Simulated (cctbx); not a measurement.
## Occupancies in V4ZnSn

Cell a = 6.1460 Å, b = 6.1460 Å, c = 5.0260 Å, α = 90.00°, β = 90.00°, γ = 90.00°; space group P4/mcc (no. 124); nominal formula V4ZnSn.

The data are simulated with cctbx, not measured: Mo Kα, λ = 0.71073 Å, to d = 0.84 Å, 70 % of the full sphere, strongest reflection 20000 counts, noise from counting, a 2 % proportional error and a noise floor of 8 counts (s.d.); no absorption.

With every site full:

```text
Rint 0.022, 97 unique reflections to 0.84 A
cycle     R1     wR2    GooF  max shift (A)
   1  0.1053  0.2371  15.752   0.00083
   2  0.0187  0.0481   3.193   0.00000
final R1 0.0187 wR2 0.0481 GooF 3.193  parameters 10  data/parameter 9.7
atom        x        y        z      Ueq    occ   su(xyz)  su(Uiso or U11)
Sn1    0.50000  0.50000  0.25000   0.0059  1.000  0.00000  0.0004
Zn1    0.00000  0.00000  0.25000   0.0031  1.000  0.00000  0.0006
V1     0.32549  0.15767  0.50000   0.0078  1.000  0.00024  0.0008
difference map: max 0.77 min -0.69 rms 0.19
Q1    0.0000  0.0000  0.2500    2    0.77  0.00 A from Zn1
Q2    0.1927  0.3628  0.0000    8    0.68  0.31 A from V1
Q3    0.1216  0.2256  0.1058   16    0.40  0.84 A from V1
Q4    0.2112  0.2279  0.5000    8    0.37  0.82 A from V1
Q5    0.2946  0.4001  0.5000    8    0.35  1.50 A from V1
Q6    0.0492  0.2468  0.3623   16    0.29  1.53 A from V1
```

With the occupancies of the suspect sites free, each still typed as its main element:

```text
Rint 0.022, 97 unique reflections to 0.84 A
cycle     R1     wR2    GooF  max shift (A)
   1  0.0682  0.1630  10.893   0.00074
   2  0.0064  0.0149   0.998   0.00000
final R1 0.0064 wR2 0.0149 GooF 0.997  parameters 11  data/parameter 8.8
atom        x        y        z      Ueq    occ   su(xyz)  su(Uiso or U11)
Sn1    0.50000  0.50000  0.25000   0.0048  0.939  0.00000  0.0001
Zn1    0.00000  0.00000  0.25000   0.0060  1.000  0.00000  0.0002
V1     0.32558  0.15775  0.50000   0.0106  1.000  0.00007  0.0003
su of occupancy Sn1: 0.002
difference map: max 0.33 min -0.33 rms 0.08
Q1    0.1639  0.2252  0.5000    8    0.33  1.08 A from V1
Q2    0.1108  0.1930  0.1442   16    0.29  1.13 A from V1
Q3    0.3054  0.3968  0.5000    8    0.27  1.47 A from V1
Q4    0.0451  0.2780  0.3705   16    0.26  1.44 A from V1
Q5    0.0955  0.3233  0.0000    8    0.17  0.38 A from V1
Q6    0.2402  0.2402  0.2500    8    0.16  1.45 A from V1
```

**Question.** What is the disorder?

X-rays count electrons. Sn1 refines to 0.939(0.002), or 46.9 electrons; the site truly holds 0.94 Sn, 47.0 electrons, which is 0.940 of Sn. A value under 1 can't tell vacancies from a lighter guest, and one over 1 needs a heavier guest; chemistry or a second radiation must settle which. Occupancy correlates with U and the scale, so the match is approximate.

Freeing them takes R1 from 0.0187 to 0.0064 and GooF from 3.19 to 1.00.

This is a model crystal, built by substitution and not relaxed, with assumed displacement parameters.

Run times and hardware (cctbx, V4ZnSn), all on 1 thread of Arm Neoverse N1, shared host:

| run | wall time |
| --- | --- |
| refinement (altered settings) | 0.49 s |
| refinement | 0.51 s |

[Middle refinement cycles are left out of these outputs.]

[Logs are printed without paths, hosts, clocks, repeated set-up lines and the standing remarks that a program may print on its own settings, such as how far it seeks lower states.]
